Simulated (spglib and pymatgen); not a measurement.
**LiAl$_{3}$ structure problem**

Given:

```cif
data_Al3Li
_chemical_formula_sum 'Li1 Al3'
_space_group_name_H-M_alt 'P 1'
_space_group_IT_number 1
_cell_length_a 3.99584
_cell_length_b 3.99584
_cell_length_c 3.99584
_cell_angle_alpha 90.000
_cell_angle_beta 90.000
_cell_angle_gamma 90.000
loop_
_space_group_symop_operation_xyz
  'x, y, z'
loop_
_atom_site_label
_atom_site_type_symbol
_atom_site_fract_x
_atom_site_fract_y
_atom_site_fract_z
_atom_site_occupancy
Li1 Li 0.00000 0.00000 0.00000 1
Al1 Al 0.50000 0.50000 0.00000 1
Al2 Al 0.00000 0.50000 0.50000 1
Al3 Al 0.50000 0.00000 0.50000 1
```

Problem. What is the symmetry of this crystal? Give space group, standard cell and sites.

Solution. Cubic, point group m-3m, Pearson symbol cP4, Cu3Au type structure; the primitive cell holds 4 atoms. Sites, in one of the equivalent choices of origin:

Space group Pm-3m (No. 221); a = b = c = 3.9958 Å, α = β = γ = 90.00°

```json
[
 {"atom": "Li", "site": "1a", "symmetry": "m-3m", "x": "0.0000", "y": "0.0000", "z": "0.0000"},
 {"atom": "Al", "site": "3c", "symmetry": "4/mm.m", "x": "0.0000", "y": "0.5000", "z": "0.5000"}
]
```

Structure: Materials Project mp-10890, relaxed with DFT. Analysis: spglib and pymatgen, 0.01 Å.
